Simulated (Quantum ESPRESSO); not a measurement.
Quantum ESPRESSO 7.5, DFT, PBE, plane waves, PseudoDojo 0.5 standard norm-conserving PBE (local tails restored to the Coulomb form): a series of growing systems, each on 32 ranks. The k mesh and basis are held over the series and aren't claimed converged, least of all for the small cells.

```yaml
task: scf
k mesh: gamma
ecutwfc: 82 Ry
ecutrho: 328 Ry
occupations: smearing
smearing: mv
degauss: 0.02 Ry
tprnfor: true
tstress: false
k-point pools (-nk): 1
diagonalization: david (default)
mixing_mode: plain (default)
mixing_beta: 0.7 (default)
mixing_ndim: 8 (default)
```

Hardware: AMD EPYC (Zen 5), 96 cores on 1 socket, no SMT, 12 L3 cache groups.

Times are wall-clock medians of two to five runs, from launch to exit, with nothing else on the machine. Processes are pinned to neighbouring cores unless said otherwise. The times hold for this build (conda-forge: Open MPI 5.0, OpenMP, OpenBLAS 0.3.34 (pthreads), FFTW, ScaLAPACK, ELPA). Scratch files lie in a memory file system.

Measured:

| system | conv_thr | bands | electrons | G-vectors of the density | SCF iterations | wall time | peak memory |
|---|---|---|---|---|---|---|---|
| graphene sheet, 2x2, atoms displaced (C8), 8 atoms | 8e-09 Ry | 20 | 32 | 99341 | 11 | 0.980 s | 0.55 GiB |
| graphene sheet, 3x3, atoms displaced (C18), 18 atoms | 1.8e-08 Ry | 43 | 72 | 223481 | 14 | 1.62 s | 0.83 GiB |
| graphene sheet, 4x4, atoms displaced (C32), 32 atoms | 3.2e-08 Ry | 77 | 128 | 397361 | 11 | 3.39 s | 1.4 GiB |

Still to run:

```csv
system,conv_thr,bands,electrons,G-vectors of the density
"graphene sheet, 5x5, atoms displaced (C50), 50 atoms",5e-08 Ry,120,200,620792
"graphene sheet, 6x6, atoms displaced (C72), 72 atoms",7.2e-08 Ry,173,288,894074
```

**Question.** Estimate time and memory of the remaining systems.

**Answer.** The two largest measured give a power of ln(3.39/1.62) / ln(32/18) = 1.28 in the count of atoms; the table sets what it predicts beside the runs.

| system | time by that power | SCF iterations | wall time | peak memory |
|---|---|---|---|---|
| graphene sheet, 5x5, atoms displaced (C50), 50 atoms | 6.0 s | 12 | 7.64 s | 2.4 GiB |
| graphene sheet, 6x6, atoms displaced (C72), 72 atoms | 9.6 s | 13 | 16.7 s | 3.8 GiB |

From the smallest system to the largest the time grows as the power 1.3 of the count of atoms; from step to step the powers are 0.6, 1.3, 1.8, 2.1. In the smallest, launch, exit and the like take 0.58 s of the 0.98 s. The largest part is start and exit outside the program's clock (59 %) in the smallest system and FFTs of H·ψ (vloc_psi) (42 %) in the largest.
